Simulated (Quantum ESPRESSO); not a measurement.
Cs2ScInF6, space group Fm-3m (No. 225):

```
CELL_PARAMETERS angstrom
      0.00000     4.73976     4.73976
      4.73976     0.00000     4.73976
      4.73976     4.73976     0.00000
ATOMIC_POSITIONS crystal
  Cs 0.75000 0.75000 0.75000
  Cs 0.25000 0.25000 0.25000
  Sc 0.00000 0.00000 0.00000
  In 0.50000 0.50000 0.50000
  F  0.78405 0.21595 0.21595
  F  0.21595 0.78405 0.78405
  F  0.21595 0.78405 0.21595
  F  0.78405 0.21595 0.78405
  F  0.21595 0.21595 0.78405
  F  0.78405 0.78405 0.21595
```
Geometry: a computed entry of the Materials Project; it was not checked against measured cells. It is Cs2ScInF6 in Fm-3m; whether this form has been observed was not checked. Stability against distortions was not tested. The run has no spin polarisation.

```json
[
 {"site": "Cs", "Wyckoff letter": "c", "site symmetry": "-43m"},
 {"site": "Sc", "Wyckoff letter": "a", "site symmetry": "m-3m"},
 {"site": "In", "Wyckoff letter": "b", "site symmetry": "m-3m"},
 {"site": "F", "Wyckoff letter": "e", "site symmetry": "4mm"}
]
```

Cores are frozen. Against all-electron runs on small test molecules, this scheme's |Vzz| missed by −6 to +4 % (−29 % in KF) on F.

**Question.** Where does symmetry force the field gradient to vanish or to be axial, and what does a PBE PAW density (pw.x of a modified build of Quantum ESPRESSO, JTH datasets) with the all-electron reconstruction of Petrilli and co-workers give?

**Answer.** 
```tsv
site	by symmetry	Vzz (a.u.)	η_Q
Cs	vanishes (cubic site)	0	–
Sc	vanishes (cubic site)	0	–
In	vanishes (cubic site)	0	–
F	axial, η = 0 (an axis of order 3 or more)	0.331	0.00
```
